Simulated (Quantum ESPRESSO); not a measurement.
Field gradients of K2NaGaCl6 from PBE PAW (JTH datasets; density from pw.x of a modified build of Quantum ESPRESSO, gradients reconstructed from it by a script). The input of pw.x:

```
&CONTROL
  calculation = 'scf'
  prefix = 'x'
  pseudo_dir = './pseudo'
  outdir = './out'
  tprnfor = .true.
/
&SYSTEM
  ibrav = 0
  nat = 10
  ntyp = 4
  ecutwfc = 60
  ecutrho = 240
  occupations = 'fixed'
  nbnd = 45
/
&ELECTRONS
  conv_thr = 1e-11
/
ATOMIC_SPECIES
K 39.098 K.GGA_PBE-JTH.UPF
Na 22.990 Na.GGA_PBE-JTH.UPF
Ga 69.723 Ga.GGA_PBE-JTH.UPF
Cl 35.450 Cl.GGA_PBE-JTH.UPF
CELL_PARAMETERS angstrom
    0.000000000000     5.131180000000     5.131180000000
    5.131180000000     0.000000000000     5.131180000000
    5.131180000000     5.131180000000     0.000000000000
ATOMIC_POSITIONS crystal
K      0.750000000000     0.750000000000     0.750000000000
K      0.250000000000     0.250000000000     0.250000000000
Na     0.500000000000     0.500000000000     0.500000000000
Ga     0.000000000000     0.000000000000     0.000000000000
Cl     0.767000000000     0.233000000000     0.233000000000
Cl     0.233000000000     0.767000000000     0.767000000000
Cl     0.233000000000     0.767000000000     0.233000000000
Cl     0.767000000000     0.233000000000     0.767000000000
Cl     0.233000000000     0.233000000000     0.767000000000
Cl     0.767000000000     0.767000000000     0.233000000000
K_POINTS automatic
4 4 4 0 0 0
```
The cell comes from the Materials Project (a computed structure). It is K2NaGaCl6 in Fm-3m; whether this form has been observed was not checked. Stability against distortions was not tested.

Vzz is the sum of three terms, each taken along its main axis: the smooth valence density, the ions (nucleus and frozen core) with the augmentation charges of all other spheres, and the all-electron minus smooth density in the atom's own sphere. The split hangs on the datasets.  Cores are frozen. Against all-electron runs on small test molecules, this scheme's |Vzz| missed by −3 to −9 % on Cl.

```csv
site,smooth valence density,ions and other spheres,own sphere,Vzz (a.u.)
"Cl (atoms 5, 6, 7, 8, 9, 10)",-0.066,0.167,(withheld),(withheld)
```

**Question.** What belongs in the gaps?

**Answer.** 
- Cl (atoms 5, 6, 7, 8, 9, 10), own sphere: 1.292
- Cl (atoms 5, 6, 7, 8, 9, 10), Vzz (a.u.): 1.393
